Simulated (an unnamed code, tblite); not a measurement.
Bond stretch in Mg2, singlet.

Levels: GFN2-xTB, 300 K electronic temperature (tblite); MRCISD+Q = FIC MRCISD+Q on CASSCF(4,8)/aug-cc-pVTZ, frozen core (unnamed code); NEVPT4(SD) = FIC NEVPT4(SD) on CASSCF(4,8)/aug-cc-pVTZ, frozen core (unnamed code); FCI = full CI/aug-cc-pVTZ, frozen core in the unnamed code.

Energies relative to the lowest point of each curve near equilibrium, in mEh:

```csv
R / Å,GFN2-xTB,MRCISD+Q,NEVPT4(SD)
2.70,6.5,17.8,18.1
3.27,1.0,2.3,2.5
3.43,2.7,1.1,1.3
3.49,3.6,0.9,1.0
3.60,5.5,0.5,0.6
3.71,7.7,0.2,0.3
3.98,13.7,0.0,0.0
4.24,19.6,0.0,0.0
5.36,37.0,0.8,0.7
7.09,43.5,1.4,1.2
7.85,43.9,1.5,1.3
8.84,44.1,1.5,1.3
```

**Question.** Predict the corresponding FCI column.

**Answer.** 2.70: 17.8; 3.27: 2.1; 3.43: 1.0; 3.49: 0.7; 3.60: 0.3; 3.71: 0.1; 3.98: 0.0; 4.24: 0.1; 5.36: 1.1; 7.09: 1.8; 7.85: 1.8; 8.84: 1.9 (mEh).

At the minimum NEVPT4(SD) lies far from FCI: another state is possible.
